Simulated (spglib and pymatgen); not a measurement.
# Si3W5 in I4/mcm

Space group I4/mcm (No. 140); a = 9.631 Å, b = 9.631 Å, c = 4.941 Å, α = 90.00°, β = 90.00°, γ = 90.00°

```
atom  site  symmetry       x       y       z
----  ----  --------  ------  ------  ------
Si      4a       422  0.0000  0.0000  0.2500
Si      8h      m.2m  0.1678  0.3322  0.0000
W      16k       m..  0.2233  0.0759  0.0000
W       4b      -42m  0.0000  0.5000  0.2500
```

Q: Decompose the zone-centre vibrations into irreducible representations and say which are IR or Raman active.

A: Point group 4/mmm, 16 atoms in the primitive cell, 48 modes. Γ = 3A1g + 4A2g + 3B1g + 4B2g + 5Eg + A1u + 4A2u + 2B1u + B2u + 8Eu. Acoustic: A2u + Eu. IR active: 3A2u + 7Eu. Raman active: 3A1g + 3B1g + 4B2g + 5Eg. Silent: 4A2g + A1u + 2B1u + B2u. (Labels as in phonopy's character tables, standard setting.)

Coordinates from mp-31219 of the Materials Project (computed, not measured). Analysis: spglib and pymatgen, 0.01 Å.
